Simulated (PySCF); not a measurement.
Gas-phase reaction: NH2OH + C3H4 (allene) → CH3CN + CH3OH

Method: PySCF energies (xtb for GFN2) plus ideal-gas RRHO corrections (1 bar). Table values come from the NASA 1993 polynomials. † marks an energy on the PBE0/def2-TZVP geometry and frequencies; other levels use their own. CCSD(T) freezes the core. 6-31G* has spherical d functions here. All species are closed-shell singlets. B3LYP is the form with VWN-RPA correlation. CCSD(T) isn't extrapolated to the basis-set limit; its ΔH°(298 K) is -293.1 kJ in def2-SVP and -278.6 kJ in def2-TZVPP. The harmonic model lacks anharmonicity and excited electronic states, which grow with temperature; levels with a mode under 35 cm⁻¹ are left out. Internal rotation in NH2OH, CH3OH is treated as a harmonic vibration of one conformer, which makes the entropy rough. The table's entry may be an old estimate for NH2OH, CH3CN (not checked at source).

```json
[
 {"level": "table", "ΔH°(298 K), kJ": "-277.4", "minus table": "-", "ΔG°(1400 K), kJ": "-269.9"},
 {"level": "B3LYP/6-31G*", "ΔH°(298 K), kJ": "-277.0", "minus table": "0.4", "ΔG°(1400 K), kJ": "-275.3"},
 {"level": "B3LYP/def2-TZVP†", "ΔH°(298 K), kJ": "-259.6", "minus table": "17.8", "ΔG°(1400 K), kJ": "-259.6"},
 {"level": "CCSD(T)/def2-SVP†", "ΔH°(298 K), kJ": "-293.1", "minus table": "-15.7", "ΔG°(1400 K), kJ": "-293.2"},
 {"level": "GFN2-xTB", "ΔH°(298 K), kJ": "-250.1", "minus table": "27.3", "ΔG°(1400 K), kJ": "-237.6"},
 {"level": "M06-2X/def2-TZVP†", "ΔH°(298 K), kJ": "-272.1", "minus table": "5.3", "ΔG°(1400 K), kJ": "-272.1"},
 {"level": "PBE0/def2-QZVP†", "ΔH°(298 K), kJ": "-255.6", "minus table": "21.8", "ΔG°(1400 K), kJ": "-255.6"},
 {"level": "PBE0/def2-SVP†", "ΔH°(298 K), kJ": "-265.6", "minus table": "11.8", "ΔG°(1400 K), kJ": "-265.6"},
 {"level": "PBE0/def2-TZVP", "ΔH°(298 K), kJ": "-258.6", "minus table": "18.8", "ΔG°(1400 K), kJ": "-258.6"},
 {"level": "r2SCAN/def2-TZVP†", "ΔH°(298 K), kJ": "-258.2", "minus table": "19.2", "ΔG°(1400 K), kJ": "-258.2"},
 {"level": "LDA/def2-TZVP†", "ΔH°(298 K), kJ": "-234.8", "minus table": "42.6", "ΔG°(1400 K), kJ": "-234.9"},
 {"level": "ωB97X-V/def2-TZVP†", "ΔH°(298 K), kJ": "-271.7", "minus table": "5.7", "ΔG°(1400 K), kJ": "-271.8"}
]
```
